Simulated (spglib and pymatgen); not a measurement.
An unreduced description of a crystal follows.

```xyz
7
Lattice="-2.3569 -7.9204 3.3983 0.8174 6.6759 1.8299 -2.6193 6.5623 3.7797" Properties=species:S:1:pos:R:3 pbc="T T T"
In    -2.0186     7.0800     5.7979
P     -3.1971     3.1198     7.4971
Pd    -1.3622    -1.5356     2.4458
Pd    -2.4604    -4.8407     4.3246
Pd    -0.8732     2.4575     3.5404
Pd    -3.6058    -0.2182     6.5821
Pd    -2.1319    -2.1579     5.0599
```

Q: Reduce this cell to its standard setting and name the space group.

A: Tetragonal, point group 4/mmm, Pearson symbol tP7; the primitive cell holds 7 atoms. Sites, in one of the equivalent choices of origin:

Space group P4/mmm (No. 123); a = 3.953 Å, b = 3.953 Å, c = 6.970 Å, α = 90.00°, β = 90.00°, γ = 90.00°

```csv
atom,site,symmetry,x,y,z
In,1c,4/mmm,0.5000,0.5000,0.0000
P,1b,4/mmm,0.0000,0.0000,0.5000
Pd,4i,2mm.,0.0000,0.5000,0.2991
Pd,1a,4/mmm,0.0000,0.0000,0.0000
```

Structure: Materials Project mp-1025161, relaxed with DFT. (spglib and pymatgen; tolerance 0.01 Å.)
